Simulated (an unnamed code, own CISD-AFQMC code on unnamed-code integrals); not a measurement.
CH2O, SMILES `C=O` (excited triplet) (charge 0, multiplicity 3). This triplet is an excited state, 3.25 eV above the relaxed singlet at the level composite: frozen-core CCSD(T) with HF/cc-pVQZ and the correlation energy extrapolated as X^-3 from cc-pVTZ and cc-pVQZ, plus phaseless AFQMC minus CCSD(T) in cc-pVTZ // B3LYP-D3(BJ)/def2-TZVP (unnamed code).

Cartesian coordinates (Å):
```xyz
4

C     -0.0505     0.0184     0.0737
O      1.1909    -0.1882     0.4046
H     -0.7170    -0.8309     0.2823
H     -0.4466     0.9894     0.4046
```
Charge 0, spin multiplicity 3.

Frozen-core correlation energies in cc-pVDZ at a geometry from B3LYP-D3(BJ)/def2-TZVP, on an HF energy of -113.80428 Ha (<S^2> = 2.01). Wave-function levels are from the unnamed code, the walk from an own CISD-AFQMC code on the unnamed code integrals (time step 0.005/Ha, trial state from CCSD amplitudes, largest double 0.05).

| level | correlation energy (mHa) |
|---|---|
| MP2 | -261.7 |
| CCSD | -292.6 |
| CCSD(T) | -299.6 |
| CCSDT(Q) | -301.0 |

**Question.** What correlation energy does phaseless AFQMC give, and where does it lie among these levels?

**Answer.** -300.1 ± 0.3 mHa (one standard error). AFQMC minus each level: MP2 -38.4 mHa, CCSD -7.4 mHa, CCSD(T) -0.5 mHa, CCSDT(Q) +0.9 mHa.
